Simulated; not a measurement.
Starting geometry of a relaxation: [Al(Me)3]+ (intended: bonds 3 Al–C, 9 C–H), bond C2-H4 stretched by 1.4 A.

```xyz
13

Al     0.0877    -0.0370     0.0341
C     -1.3052    -1.4590    -0.1244
H     -1.0396    -2.2194    -0.8662
H     -3.5217    -0.5503    -0.8238
H     -1.4627    -1.9967     0.8169
C     -0.0722     1.6522    -1.0185
H      0.7127     1.7432    -1.7767
H      0.0114     2.5474    -0.3927
H     -1.0275     1.7245    -1.5495
C      1.6565    -0.3076     1.2389
H      2.0773     0.6396     1.5935
H      2.4760    -0.8374     0.7420
H      1.4078    -0.8993     2.1266
```
Charge +1, spin multiplicity 2.

The numbers are results of PBE/def2-TZVP, unrestricted, not measurements.

After 28 energy evaluations the energy has fallen by 99.8 kcal/mol and the intended bonds are there. Against the start: Newly counted as bonds: C2–H4 (2.50 → 1.11 Å). The end point (C1): probably a shallow saddle point (22i cm⁻¹; another run reaches a lower structure with the same bonds).

Final geometry:
```xyz
13

Al    -0.0762     0.1669    -0.1446
C     -1.3501    -1.3912     0.0878
H     -0.8887    -2.3071    -0.2987
H     -2.1660    -1.0147    -0.5562
H     -1.6447    -1.4855     1.1389
C     -0.0629     1.8225    -1.1192
H      0.8327     1.9025    -1.7551
H     -0.0572     2.6838    -0.4324
H     -0.9494     1.9104    -1.7657
C      1.4317    -0.5416     1.1058
H      1.4480     0.3063     1.8091
H      2.2461    -0.5413     0.3637
H      1.2371    -1.5106     1.5668
```

At the end point <S²> = 0.75. Bonds are judged by distance (1.2 times the sum of covalent radii, 1.32 for bridging hydrogen, 1.5 where pieces are held stiffly; atoms across a flat four-ring of two O, N, S or halogen bridges, and doubly bridged s-block atoms, are not joined).
